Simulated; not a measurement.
**MD summary: SiC near 2250 K**

System: SiC (zinc blende; 3C polytype), cell Si32C32, begun in the crystal structure, held near 10 GPa [in the run: it stayed crystalline; mean temperature 2307 K (target 2250 K); density 3.19 g/cm³].

These are PBE (plane waves, PAW) values and carry that method's errors.

```json
{
  "number_of_atoms": "64",
  "time_step": "1.0 fs; target pressure 10 GPa",
  "sampled_time": "3.0 ps (NVE); in preparation the cell's shape was held",
  "plane_wave_cutoff": "420 eV",
  "k-points": "Γ only",
  "Fermi-Dirac width": "0.194 eV",
  "spin": "not polarised; no spin-orbit coupling"
}
```

```yaml
mean_temperature: 2307 ± 3 K
mean_pressure: 10.28 ± 0.09 GPa
volume_per_atom: 10.4 Å³
density: 3.19 g/cm³
first peak of g(C-C): 3.08 Å, height 5.4
first peak of g(C-Si): 1.86 Å, height 6.5
first minimum of g(C-Si): near 2.7 Å (within a stretch where g is nil)
first peak of g(Si-Si): 3.09 Å, height 5.4
coordination of C (bonds up to C-Si 2.74 Å): 4.00 (4-fold 100 %)
coordination of Si (bonds up to C-Si 2.74 Å): 4.00 (4-fold 100 %)
C-Si-C angle: mean 109°, spread 7°, most frequent near 110°
Si-C-Si angle: mean 109°, spread 7°, most frequent near 110°
state: no diffusion is seen within 3.0 ps, and the crystal keeps its order
mean vibrational (phonon) frequency: 17.5 THz
list of vibrational (phonon) peaks (above a quarter of the tallest; of peaks within two resolution widths the taller alone): 7.9, 11.4, 13.9, 21.8, 23.8 THz (resolution 0.7 THz)
```

The cell was prepared with CHGNet: settle: 1200 steps of 1.0 fs, 2250 K, Langevin with a Berendsen-type barostat every 10 steps; hold: 300 steps, 2250 K, NVT (Langevin) at the mean cell. DFT then ran 340 Langevin steps, with the cell rescaled towards the target pressure between stages. A crystal that survives a few picoseconds in a small periodic cell needn't be the stable phase at this temperature. On the run's last frame a denser k-mesh moved the forces by 0.149 eV/Å rms, the static pressure by 0.07 GPa and the free energy by -55 meV/atom, which is about how far such values are converged. Warnings of the run: stress scf threshold loose, symmetry auto disabled.

The run lasts picoseconds, in a cell of about a nanometre.

The run took around 4 core-hours (rough).
